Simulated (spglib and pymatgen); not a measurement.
Given:

```
CELL_PARAMETERS angstrom
      5.64683     0.00000     0.00000
      0.00000     3.96830     0.00000
     -3.02031     0.00000     7.24777
ATOMIC_POSITIONS crystal
  K  0.72030 0.24637 0.43483
  K  0.27970 0.75363 0.56517
  K  0.27970 0.74637 0.06517
  K  0.72030 0.25363 0.93483
  H  0.06644 0.38749 0.26556
  H  0.93356 0.61251 0.73444
  H  0.93356 0.88749 0.23444
  H  0.06644 0.11251 0.76556
  O  0.20735 0.22894 0.28740
  O  0.79265 0.77106 0.71260
  O  0.79265 0.72894 0.21260
  O  0.20735 0.27106 0.78740
```

### Question
What is the symmetry of this crystal? Give space group, standard cell and sites.

### Answer
Monoclinic, point group 2/m, Pearson symbol mP12; the primitive cell holds 12 atoms. Sites, in one of the equivalent choices of origin:

Space group P2₁/c (No. 14); a = 5.6468 Å, b = 3.9683 Å, c = 7.8519 Å, α = 90.00°, β = 112.62°, γ = 90.00°

```json
[
 {"atom": "K", "site": "4e", "symmetry": "1", "x": "0.2797", "y": "0.7464", "z": "0.0652"},
 {"atom": "H", "site": "4e", "symmetry": "1", "x": "0.0664", "y": "0.3875", "z": "0.2656"},
 {"atom": "O", "site": "4e", "symmetry": "1", "x": "0.2074", "y": "0.2289", "z": "0.2874"}
]
```

Coordinates from mp-642817 of the Materials Project (computed, not measured). Analysis: spglib and pymatgen, 0.01 Å.
